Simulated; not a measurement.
# Al2SeTe monolayer in a perpendicular field

Wanted: the out-of-plane response of the Al2SeTe monolayer. A positive field points along +c.

Method: plane-wave DFT, PBE-D3(BJ), built-in PAW.

### Step 1. Starting point

The cell holds 4 atoms: 1 Te, 2 Al and 1 Se. Cell: a = 3.947 Å, b = 3.947 Å, c = 40.186 Å, α = 90.0°, β = 90.0°, γ = 120.0°. Vacuum lies along c.

### Step 2. Relaxation

The starting cell is a guess, so the in-plane lattice and the atoms are relaxed first, with the slab cut off from its images along the normal.

Contents of input.yaml:

```yaml
crystal:
  lattice:
    - [3.9468, 0.0, 0.0]
    - [-1.9734, 3.4180290637, 0.0]
    - [0.0, 0.0, 40.1855164787]
  atoms:
    - { symbol: Te, position: [0.3333333333, 0.6666666667, 0.442945657] }
    - { symbol: Al, position: [0.0, 0.0, 0.4751227846] }
    - { symbol: Al, position: [0.0, 0.0, 0.5353434863] }
    - { symbol: Se, position: [0.3333333333, 0.6666666667, 0.557054343] }
  periodic: [true, true, false]
kpoints:
  mp_grid: { grid: [12, 12, 1] }
hamiltonian:
  xc: pbe
  dispersion: d3bj
scf:
  occupations: { method: fermi_dirac, width: 0.05 }
  convergence: { dr2_threshold: 1.0e-09 }
relax:
  f_tol: 0.004
  max_steps: 90
  cell: {}
output:
  write_potential: true
  write_density: true
  volumetric_format: npy
```

The run is started by

```console
$ dft run input.yaml --threads 2 --pin off --max-ram 3072MiB --backend cpu --events-out ev --progress --plain --runs-dir out
```

Numbers of over 12 decimals in the logs are rounded to 6 here.

The program printed:

```text
Warning: relax.cell: scf.convergence.dr2_threshold = 1e-9 eV is looser than the 1.88025333054e-10 eV advised for a relaxation that steers and ends on the stress (1e-10 eV for each atom of the cell: 4, times the square of relax.cell.stress_2d_tol = 0.05 N/m over 14.6 Å (the atoms' height at the walk's start and 5 Å past either face), 3.428e-2 GPa, over a crystal's default 0.05). What an SCF threshold leaves in a stress goes as its square root, and in the free energy as the threshold itself, and one threshold admits the most on a small cell: [figures from the program's tests cut] Set scf.convergence.dr2_threshold to 1.88025333054e-10 eV or tighter. [rest of the remark cut]
Engine: dft, x86_64-unknown-linux-gnu
Pseudopotentials: kind: paw
Pseudopotential: Te, paw, valence charge 16, recommended cutoff 420 eV (normal), Te.paw
Pseudopotential: Al, paw, valence charge 3, recommended cutoff 420 eV (normal), Al.paw
Pseudopotential: Se, paw, valence charge 16, recommended cutoff 420 eV (normal), Se.paw
Functional definition: PBE
  parameter kappa = 0.804
  parameter beta = 0.066725
  exchange = pbe_x(kappa = kappa, mu = beta*pi^2/3)
  correlation = pbe_c(beta = beta)
Crystal: 4 atoms, lattice volume = 542.114 Å³
Basis set: ecut = 420 eV, 10731 PW (Γ), exchange–correlation on 54×54×540 points (8 copies of the dense FFT grid, shifted against one another)
Bands: 23, of which v1, the nominal top of the filled ones, is band 19 counted from 1 (18 counted from 0)
Symmetry: 6 space group operations
Space group: P3m1 (ITA 156), of the structure as read, at distance tolerance 8.2e-5 Å
k-points: 19 of 144 (time reversal used)
Non-local potential: Te, projectors of the file, l = 0: 2, l = 1: 2, l = 2: 2, l = 3: 2
Non-local potential: Al, projectors of the file, l = 0: 2, l = 1: 2, l = 2: 1
Non-local potential: Se, projectors of the file, l = 0: 2, l = 1: 2, l = 2: 3, l = 3: 1
PAW form: soft (Blöchl's): semilocal exchange-correlation on the pseudo side does not see the compensation charge
PAW one-centre angular grid: Te, 590 points (default); XC on 64 Gauss nodes
PAW one-centre angular grid: Al, 110 points (default); XC on 64 Gauss nodes
PAW one-centre angular grid: Se, 590 points (default); XC on 64 Gauss nodes
Initial density: superposition of atomic densities (neutral atoms: chi_scale 0, normalization atom), corrected by the library's trained network
Initial wavefunctions: pseudopotential atomic-orbital guess
Functional: x = pbe(κ = 0.804, μ = 0.219515), c = pbe(β = 0.066725)
SCF iter   1: F=—  HF=-13526.809778 eV  |F-HF|=—  |Δ(HF+E_count)|=         —  Δρ=9.53e-4  dr2=6.52e-2  ethr=1.77e-3  ⟨swp⟩=14.3  Hψ=3329  notcnv=0
preconditioner: auto → Resta (q_TF=auto, 1.752 Å⁻¹)  ε∞=1.6  [insulator: Δε(μ)=1.448 eV  Ē_g=8.428 eV  σ=0.050 eV  W_gap=1.00  n_scr=22 (ndim 8)  ℏωp=6.8 eV  f_vac=0.778  D(μ)=0.00/eV (n_scr^D=0)  ε∞_Penn≈1.6  vacuum switching on, ρ_ref=5.2e-3 e/Å³]
SCF iter   2: F=—  HF=-13526.814403 eV  |F-HF|=—  |Δ(HF+E_count)|=   4.62e-3  Δρ=1.18e-3  dr2=1.05e-1  ethr=1.72e-4  ⟨swp⟩=5.5  Hψ=1129  notcnv=0
SCF iter   3: F=—  HF=-13526.801108 eV  |F-HF|=—  |Δ(HF+E_count)|=   1.33e-2  Δρ=2.98e-4  dr2=1.10e-3  ethr=1.72e-4  ⟨swp⟩=3.8  Hψ=658  notcnv=0
SCF iter   4: F=—  HF=-13526.801697 eV  |F-HF|=—  |Δ(HF+E_count)|=   5.89e-4  Δρ=1.66e-4  dr2=3.75e-4  ethr=2.89e-6  ⟨swp⟩=3.3  Hψ=1001  notcnv=0
SCF iter   5: F=—  HF=-13526.801718 eV  |F-HF|=—  |Δ(HF+E_count)|=   2.11e-5  Δρ=6.71e-5  dr2=3.57e-5  ethr=9.86e-7  ⟨swp⟩=2.7  Hψ=632  notcnv=0
SCF iter   6: F=—  HF=-13526.801658 eV  |F-HF|=—  |Δ(HF+E_count)|=   5.98e-5  Δρ=3.86e-5  dr2=2.34e-5  ethr=9.40e-8  ⟨swp⟩=3.0  Hψ=824  notcnv=0
SCF iter   7: F=—  HF=-13526.801659 eV  |F-HF|=—  |Δ(HF+E_count)|=   1.51e-6  Δρ=1.12e-5  dr2=1.00e-6  ethr=6.17e-8  ⟨swp⟩=2.3  Hψ=693  notcnv=0
SCF iter   8: F=—  HF=-13526.801667 eV  |F-HF|=—  |Δ(HF+E_count)|=   7.53e-6  Δρ=2.98e-6  dr2=5.58e-8  ethr=2.63e-9  ⟨swp⟩=3.1  Hψ=852  notcnv=0
SCF iter   9: F=—  HF=-13526.801667 eV  |F-HF|=—  |Δ(HF+E_count)|=   8.28e-9  Δρ=1.13e-6  dr2=8.74e-9  ethr=1.47e-10  ⟨swp⟩=3.1  Hψ=816  notcnv=0
SCF iter  10: F=-13526.801667 eV  HF=-13526.801667 eV  |F-HF|=9.15e-10  |Δ(HF+E_count)|=   4.57e-9  Δρ=1.02e-7  dr2=8.35e-11  ethr=2.63e-12  ⟨swp⟩=10.0  Hψ=3474  notcnv=0
SCF 1 converged in 10 iterations: F = -13526.801667 eV  dr2 = 8.35e-11
  greatest PAW one-centre occupation: 1.000 electrons in one spin orbital (limit 2), on the Se atom at site 3 (counted from 0), in its partial waves of l = 2
relax step   1: F+E_penalty+E_count = -13526.80166703 eV  Δ(F+E_penalty+E_count) = +0.000e0 eV  max|allowed force component| = 1.144e0 eV/Å  Δτ_max = 0.0000 Å  P = +1.408 N/m  Ω = 542.114 Å³  fix = [c, alpha, beta]  reactions: c +0.000 N/m  (10 SCF iters, accepted)
Crystal: 4 atoms, lattice volume = 539.772 Å³
Basis set: ecut = 420 eV, 10683 PW (Γ), exchange–correlation on 54×54×540 points (8 copies of the dense FFT grid, shifted against one another)
Initial density: handed on by an earlier stage of this run
Initial wavefunctions: those handed on with the density
iter 1 solved again at ethr=2.56e-4 eV; its pass at ethr=3.10e-3 eV (dr2=9.73e-2 eV) is discarded
SCF iter   1: F=—  HF=-13527.013827 eV  |F-HF|=—  |Δ(HF+E_count)|=         —  Δρ=3.04e-3  dr2=1.00e-1  ethr=2.56e-4  ⟨swp⟩=2.1  Hψ=3642  notcnv=0
preconditioner: auto → Resta (q_TF=auto, 1.753 Å⁻¹)  ε∞=1.7  [insulator: Δε(μ)=1.547 eV  Ē_g=8.271 eV  σ=0.050 eV  W_gap=1.00  n_scr=22 (ndim 8)  ℏωp=6.8 eV  f_vac=0.770  D(μ)=0.00/eV (n_scr^D=0)  ε∞_Penn≈1.7  vacuum switching on, ρ_ref=5.0e-3 e/Å³]
SCF iter   2: F=—  HF=-13526.998894 eV  |F-HF|=—  |Δ(HF+E_count)|=   1.49e-2  Δρ=1.52e-3  dr2=3.08e-2  ethr=2.56e-4  ⟨swp⟩=4.8  Hψ=814  notcnv=0
SCF iter   3: F=—  HF=-13526.993924 eV  |F-HF|=—  |Δ(HF+E_count)|=   4.97e-3  Δρ=8.82e-4  dr2=5.03e-3  ethr=8.10e-5  ⟨swp⟩=3.7  Hψ=906  notcnv=0
SCF iter   4: F=—  HF=-13526.994081 eV  |F-HF|=—  |Δ(HF+E_count)|=   1.57e-4  Δρ=4.28e-4  dr2=4.86e-3  ethr=1.32e-5  ⟨swp⟩=3.4  Hψ=778  notcnv=0
SCF iter   5: F=—  HF=-13526.993566 eV  |F-HF|=—  |Δ(HF+E_count)|=   5.15e-4  Δρ=1.40e-4  dr2=1.00e-4  ethr=1.28e-5  ⟨swp⟩=2.2  Hψ=549  notcnv=0
SCF iter   6: F=—  HF=-13526.993572 eV  |F-HF|=—  |Δ(HF+E_count)|=   5.66e-6  Δρ=3.99e-5  dr2=1.15e-5  ethr=2.64e-7  ⟨swp⟩=3.2  Hψ=782  notcnv=0
SCF iter   7: F=—  HF=-13526.993561 eV  |F-HF|=—  |Δ(HF+E_count)|=   1.12e-5  Δρ=9.25e-6  dr2=4.94e-7  ethr=3.02e-8  ⟨swp⟩=2.6  Hψ=635  notcnv=0
SCF iter   8: F=—  HF=-13526.993571 eV  |F-HF|=—  |Δ(HF+E_count)|=   1.06e-5  Δρ=2.49e-6  dr2=3.65e-8  ethr=1.30e-9  ⟨swp⟩=3.2  Hψ=804  notcnv=0
[...]
SCF iter   3: F=—  HF=-13527.007264 eV  |F-HF|=—  |Δ(HF+E_count)|=   5.34e-4  Δρ=2.76e-4  dr2=1.49e-3  ethr=1.38e-5  ⟨swp⟩=2.5  Hψ=643  notcnv=0
SCF iter   4: F=—  HF=-13527.007173 eV  |F-HF|=—  |Δ(HF+E_count)|=   9.08e-5  Δρ=1.71e-4  dr2=4.04e-4  ethr=3.93e-6  ⟨swp⟩=2.1  Hψ=676  notcnv=0
SCF iter   5: F=—  HF=-13527.007128 eV  |F-HF|=—  |Δ(HF+E_count)|=   4.50e-5  Δρ=6.53e-5  dr2=3.10e-5  ethr=1.06e-6  ⟨swp⟩=2.0  Hψ=591  notcnv=0
SCF iter   6: F=—  HF=-13527.007129 eV  |F-HF|=—  |Δ(HF+E_count)|=   1.28e-6  Δρ=1.45e-5  dr2=1.53e-6  ethr=8.17e-8  ⟨swp⟩=3.2  Hψ=900  notcnv=0
SCF iter   7: F=—  HF=-13527.007139 eV  |F-HF|=—  |Δ(HF+E_count)|=   9.87e-6  Δρ=3.59e-6  dr2=8.81e-8  ethr=4.04e-9  ⟨swp⟩=2.9  Hψ=904  notcnv=0
SCF iter   8: F=—  HF=-13527.007139 eV  |F-HF|=—  |Δ(HF+E_count)|=  9.00e-10  Δρ=7.88e-7  dr2=5.28e-9  ethr=2.32e-10  ⟨swp⟩=3.0  Hψ=913  notcnv=0
SCF iter   9: F=-13527.007139 eV  HF=-13527.007139 eV  |F-HF|=5.46e-12  |Δ(HF+E_count)|=   3.99e-9  Δρ=2.43e-7  dr2=5.76e-10  ethr=2.63e-12  ⟨swp⟩=12.1  Hψ=3154  notcnv=0
SCF 3 converged in 9 iterations: F = -13527.007139 eV  dr2 = 5.76e-10
relax step   3: F+E_penalty+E_count = -13527.00713932 eV  Δ(F+E_penalty+E_count) = -1.357e-2 eV  max|allowed force component| = 1.378e-1 eV/Å  Δτ_max = 0.0545 Å  P = -0.336 N/m  Ω = 533.570 Å³  energy of the carried Pulay correction = +2.821e-4 eV  fix = [c, alpha, beta]  reactions: c -0.000 N/m  (9 SCF iters, accepted)
[...]
relax step   4: F+E_penalty+E_count = -13527.00873117 eV  Δ(F+E_penalty+E_count) = -1.592e-3 eV  max|allowed force component| = 1.921e-2 eV/Å  Δτ_max = 0.0120 Å  P = -0.096 N/m  Ω = 530.713 Å³  energy of the carried Pulay correction = +3.774e-4 eV  fix = [c, alpha, beta]  reactions: c -0.000 N/m  (8 SCF iters, accepted)
[...]
relax step   5: F+E_penalty+E_count = -13527.00881948 eV  Δ(F+E_penalty+E_count) = -8.831e-5 eV  max|allowed force component| = 9.937e-3 eV/Å  Δτ_max = 0.0014 Å  P = -0.007 N/m  Ω = 530.088 Å³  energy of the carried Pulay correction = +3.983e-4 eV  fix = [c, alpha, beta]  reactions: c -0.000 N/m  (7 SCF iters, accepted)
[...]
relax step   6: F+E_penalty+E_count = -13527.00883180 eV  Δ(F+E_penalty+E_count) = -1.232e-5 eV  max|allowed force component| = 4.505e-3 eV/Å  Δτ_max = 0.0008 Å  P = +0.003 N/m  Ω = 529.853 Å³  energy of the carried Pulay correction = +4.062e-4 eV  fix = [c, alpha, beta]  reactions: c +0.000 N/m  (6 SCF iters, accepted)
[...]
relax step   7: F+E_penalty+E_count = -13527.00883057 eV  Δ(F+E_penalty+E_count) = +1.229e-6 eV  max|allowed force component| = 1.603e-5 eV/Å  Δτ_max = 0.0003 Å  P = -0.000 N/m  Ω = 529.927 Å³  energy of the carried Pulay correction = +4.037e-4 eV  fix = [c, alpha, beta]  reactions: c -0.000 N/m  (5 SCF iters, accepted)
Initial wavefunctions: pseudopotential atomic-orbital guess (no wavefunctions were taken with the density)
iter 1 solved again at ethr=1.02e-6 eV; its pass at ethr=3.10e-3 eV (dr2=3.87e-4 eV) is discarded
SCF iter   1: F=—  HF=-13527.008470 eV  |F-HF|=—  |Δ(HF+E_count)|=         —  Δρ=7.06e-6  dr2=4.47e-8  ethr=1.02e-6  ⟨swp⟩=5.5  Hψ=4927  notcnv=0
eigensolver tolerance schedule: the retry pair's looser diagonalisation over-reported the residual by 8666.27 of it (diagonalisation noise at an unbounded share of the residual, at the tolerance the schedule requests for it); recorded, not acted on — ethr = c·dr2/N_el stays at c = 1.0e-1
preconditioner: auto → Resta (q_TF=auto, 1.759 Å⁻¹)  ε∞=1.7  [insulator: Δε(μ)=1.570 eV  Ē_g=8.253 eV  σ=0.050 eV  W_gap=1.00  n_scr=22 (ndim 8)  ℏωp=6.8 eV  f_vac=0.769  D(μ)=0.00/eV (n_scr^D=0)  ε∞_Penn≈1.7  vacuum switching on, ρ_ref=4.9e-3 e/Å³]
SCF iter   2: F=—  HF=-13527.008467 eV  |F-HF|=—  |Δ(HF+E_count)|=   2.84e-6  Δρ=3.49e-6  dr2=2.70e-8  ethr=1.18e-10  ⟨swp⟩=5.7  Hψ=1488  notcnv=0
SCF iter   3: F=—  HF=-13527.008468 eV  |F-HF|=—  |Δ(HF+E_count)|=   7.67e-8  Δρ=1.59e-6  dr2=2.78e-8  ethr=7.10e-11  ⟨swp⟩=3.4  Hψ=953  notcnv=0
SCF iter   4: F=—  HF=-13527.008468 eV  |F-HF|=—  |Δ(HF+E_count)|=   1.10e-8  Δρ=5.99e-7  dr2=7.08e-9  ethr=7.10e-11  ⟨swp⟩=2.2  Hψ=527  notcnv=0
SCF iter   5: F=-13527.008468 eV  HF=-13527.008468 eV  |F-HF|=3.06e-10  |Δ(HF+E_count)|=   1.01e-9  Δρ=3.19e-7  dr2=5.72e-10  ethr=2.63e-12  ⟨swp⟩=15.1  Hψ=3736  notcnv=0
SCF 8 converged in 5 iterations: F = -13527.008468 eV  dr2 = 5.72e-10
relax step   8: F+E_penalty+E_count = -13527.00846754 eV  Δ(F+E_penalty+E_count) = +3.630e-4 eV  max|allowed force component| = 1.698e-5 eV/Å  Δτ_max = 0.0000 Å  P = -0.004 N/m  Ω = 529.927 Å³  fix = [c, alpha, beta]  reactions: c -0.000 N/m  stress off target by 3.85e-3 N/m on what of the cell is left free  SCF on the basis re-selected at this cell (its energy is not comparable with the rows above)  (5 SCF iters)
basis re-selected at this cell: Δ(F+E_penalty+E_count) = +3.630e-4 eV, ΔP = -0.004 N/m vs the last step (what re-selecting the basis moved, of the pressure what is left beyond the Pulay correction that the steps carried, after the strain that the cell walked since its last selection, with what the two solves' SCF thresholds leave and, on support functions, any second-order correction that the steps lacked; it is no m [...]
SCF converged after 5 iterations
Free energy (F): -13527.008468 eV
Harris-Foulkes:  -13527.008468 eV  (|F-HF|=3.06e-10)
Internal energy: -13527.008468 eV  (E = F + TS)
E sigma→0 (E₀):  -13527.008468 eV
Entropy (-TS):   -0.000000 eV (-0.000 meV/atom)
Fermi energy:    -4.490190 eV
--- Per-component energies (eV) ---
  E_band       = -1119.931237
  E_kinetic    = 343.157558
  E_local      = -76745.854877  (includes V_loc(G=0)·N_el)
  E_nonlocal   = -884.713284
  E_hartree    = 38297.418878
  E_xc         = -306.791772
  E_vxc        = -258.584246  (∫ρ·V_xc dr)
  E_paw        = -7508.646490  (= ΣΔE_a)
  E_vpaw       = -168.773500  (= ΣTr[D̂ρ^β])
  E_aug_tail   = -0.000797  (compensation charges beyond the density's cutoff)
  E_ewald      = 33279.329668
  E_disp       = -0.907352  (pairwise vdW)
  E_smearing   = -0.000000  (= −TS)
  E_closure    = -0.000000  (closes the sum)
  Σ components = -13527.008468   (vs F -13527.008468, Δ=0.00e0)
--- Forces (eV/Å), atoms counted from 1 ---
  atom   1  Te    -0.00000000     0.00000000    -0.00001650
  atom   2  Al     0.00000000     0.00000000     0.00000975
  atom   3  Al    -0.00000000     0.00000000    -0.00000444
  atom   4  Se     0.00000000    -0.00000000     0.00001309
  max |Σ_I F_I| component: 1.90e-6 eV/Å
--- 2D stress c σ (N/m, compression-positive) ---
       -0.003850       0.000000      -0.000000
        0.000000      -0.003850       0.000000
       -0.000000       0.000000      -0.000000
  P = ½ c Tr σ = -0.0038 N/m
--- Band table (eV; the first three rows and the last of 19) ---
  k-point 0: bands = [... 15 lower, -6.8608, -5.7615, -5.2535, -5.2535, -3.3208, -1.6711, -1.1671, -1.1671]
  k-point 1: bands = [... 15 lower, -6.9443, -5.9070, -5.6289, -5.3903, -2.9255, -1.5797, -1.1492, -1.0288]
  k-point 2: bands = [... 15 lower, -7.1544, -6.9631, -5.7151, -5.6189, -2.5310, -2.0010, -0.8630, -0.7640]
  k-point 18: bands = [... 15 lower, -8.8238, -7.6293, -6.8030, -6.7545, -3.6096, -1.8879, -1.4376, -0.6144]
  the weakly bound empty levels are not read free of the cell's end (no_gap_told)
--- Relaxed structure (7 steps of the walk, 7 accepted, 1 SCFs on fresh bases) ---
  F+E_penalty+E_count = -13527.00846754 eV   max|allowed force component| = 1.698e-5 eV/Å   (the final SCF, on the basis selected at the relaxed cell)
  cell:  # Å, volume = 529.9275 Å³
    - [3.902187, 0, 0]
    - [-1.951094, 3.379393, 0]
    - [0, 0, 40.1855164787]
  atoms:
    - { symbol: Te, position: [0.333333, 0.666667, 0.438501] }
    - { symbol: Al, position: [-3.968928353137186e-18, -3.8141413684716694e-17, 0.472516] }
    - { symbol: Al, position: [1.1499320399403513e-18, -3.667888214383741e-17, 0.536099] }
    - { symbol: Se, position: [0.333333, 0.666667, 0.563350] }
```

Wall time 67 s (2 threads of Intel Xeon Platinum 8488C (Sapphire Rapids), shared host); peak memory 0.82 GiB.

Step by step:

| step | energy less that of the first step (eV) | largest force component (eV/Å) | volume (Å³) |
| --- | --- | --- | --- |
| 1 | 0.0000 | 1.1437 | 542.11 |
| 2 | -0.1919 | 0.3644 | 539.77 |
| 3 | -0.2055 | 0.1378 | 533.57 |
| 4 | -0.2071 | 0.0192 | 530.71 |
| 5 | -0.2072 | 0.0099 | 530.09 |
| 6 | -0.2072 | 0.0045 | 529.85 |
| 7 | -0.2072 | 0.0000 | 529.93 |
| 8* | -0.2068 | 0.0000 | 529.93 |

Relaxation steps marked * repeat the geometry before them on a plane-wave basis chosen anew for their cell, so energy and pressure can jump there.

Forces are held to the 6 operations that the run works with; a distortion that breaks them can't arise in this run.

| cell as run | before | after | change |
| --- | --- | --- | --- |
| a (Å) | 3.947 | 3.902 | -1.1 % |
| b (Å) | 3.947 | 3.902 | -1.1 % |

The atoms that moved most (Å, along periodic axes as changes of fractional coordinates times the final cell, across vacuum about the mean position):

| atom | dx | dy | dz | length |
| --- | --- | --- | --- | --- |
| Se4 | 0.000 | 0.000 | 0.253 | 0.253 |
| Te1 | 0.000 | 0.000 | -0.179 | 0.179 |
| Al2 | 0.000 | 0.000 | -0.105 | 0.105 |
| Al3 | 0.000 | 0.000 | 0.030 | 0.030 |

The relaxed structure:

```xyz
4
Lattice="3.9022 0.0000 0.0000 -1.9511 3.3794 0.0000 0.0000 0.0000 40.1855" Properties=species:S:1:pos:R:3
Te    0.0000    2.2529   17.6214
Al    0.0000    0.0000   18.9883
Al    0.0000    0.0000   21.5434
Se    0.0000    2.2529   22.6385
```

The lattice constant a goes from 3.947 to 3.902 Å.

[end of part 1 of 2]

[Logs are printed without paths, hosts, clocks, repeated set-up lines and the standing remarks that a program may print on its own settings, such as how far it seeks lower states.]

[Hosts, paths, dates, database ids (printed as entryN), source tags and the programs' standing remarks are cut or masked in the printed files.]

[Maps of the electrostatic potential energy from the program leave out the sawtooth potential of an applied field or a dipole correction, so their vacuum need not be flat; planar profiles and work functions include it.]
